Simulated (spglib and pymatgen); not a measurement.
Film: Hf(Ni2As)2, P4₂/mnm (No. 136), a = b = 6.9879 Å, c = 3.7199 Å, α = β = γ = 90.00°.

Substrate: GaAs, F-43m (No. 216), a = b = c = 5.7502 Å, α = β = γ = 90.00°; face (111).

Problem. Find a small coincidence cell for low-index faces of Hf(Ni2As)2 on GaAs (111), and its misfit.

Solution. One answer among several that fit: lattice matching after Zur and McGill, cells up to 250 Å², about 3 % in length and 1 % in angle, strain as put on the film; geometry alone, chemistry at the interface ignored.

| film face | film meshes | substrate meshes | area (Å²) | side 1 (Å) | side 2 (Å) | angle (°) | strain 1 (%) | strain 2 (%) |
|---|---|---|---|---|---|---|---|---|
| (001) | 4 | 14 | 200.4 | 7.04 | 28.46 | 90.0 | +0.8 | +1.8 |
| (100) | 9 | 16 | 229.1 | 7.04 | 32.53 | 90.0 | +0.8 | -2.8 |
| (110) | 5 | 13 | 186.1 | 10.76 | 17.72 | 77.5 | +1.9 | -0.8 |
| (101) | 1 | 4 | 57.3 | 7.04 | 8.13 | 90.0 | +0.8 | +2.7 |

GaAs: The structure is the DFT-relaxed one (GGA, GGA+U or r2SCAN) of Materials Project entry mp-2534.

Structure: Materials Project mp-1104089, relaxed with DFT. (spglib and pymatgen; tolerance 0.01 Å.)
